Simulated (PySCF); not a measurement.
C₂H₅BFNO, SMILES NB1OC[C@@H]1F.

Coordinates come from a B3LYP-D3(BJ)/def2-SVP optimisation. The structure was generated by enumeration; whether it is a known compound was not checked. The values are those of a single conformer.

Level of theory: B3LYP-D3(BJ)/def2-SVP (PySCF).

Frequencies are harmonic and unscaled.

Computed normal modes with their intensities:
```tsv
mode	ν (cm⁻¹)	IR (km/mol)	Raman (Å⁴/amu)	depolarisation	moving atoms (share of kinetic energy)
1	123	10.2	0.1	0.71	O 37 %, H 23 %, C 18 %, F 11 %, N 10 %
2	181	4.3	1.1	0.73	F 45 %, N 24 %, H 14 %, C 8 %
3	312	0.9	0.9	0.73	H 33 %, B 20 %, C 17 %, O 11 %, N 11 %, F 9 %
4	414	11.9	0.8	0.73	H 32 %, C 30 %, F 22 %
5	421	174.2	0.5	0.75	H 81 %, N 18 %
6	528	6.2	1.2	0.50	H 85 %
7	613	21.3	2.3	0.57	B 44 %, F 15 %, O 15 %, H 14 %, C 8 %
8	637	2.2	6.4	0.32	N 35 %, C 20 %, H 19 %, B 14 %, O 11 %
9	785	3.2	5.1	0.17	C 36 %, H 33 %, B 15 %, F 9 %
10	860	4.9	4.1	0.14	H 51 %, O 21 %, N 18 %
11	894	13.9	5.6	0.73	H 41 %, C 37 %, O 12 %
12	994	99.8	1.7	0.71	C 47 %, O 40 %, H 11 %
13	1045	16.1	6.2	0.24	C 64 %, H 29 %
14	1132	81.0	6.3	0.56	C 43 %, H 26 %, F 19 %
15	1161	10.4	3.8	0.72	H 64 %, C 25 %
16	1184	15.4	5.3	0.70	H 80 %, C 13 %
17	1202	55.2	4.1	0.31	H 37 %, B 35 %, C 16 %, O 9 %
18	1318	29.8	6.3	0.69	H 74 %, C 14 %
19	1394	13.3	3.6	0.64	H 50 %, C 29 %, B 14 %
20	1458	67.3	1.5	0.59	H 67 %, B 27 %
21	1499	15.3	18.0	0.69	H 80 %, B 11 %
22	1619	347.6	3.6	0.60	H 38 %, B 34 %, N 25 %
23	3038	50.8	127.0	0.13	H 95 %
24	3065	21.3	124.2	0.21	H 92 %
25	3107	32.0	92.2	0.74	H 90 %, C 10 %
26	3601	51.0	146.2	0.14	H 96 %
27	3708	45.8	68.8	0.75	H 91 %, N 9 %
```
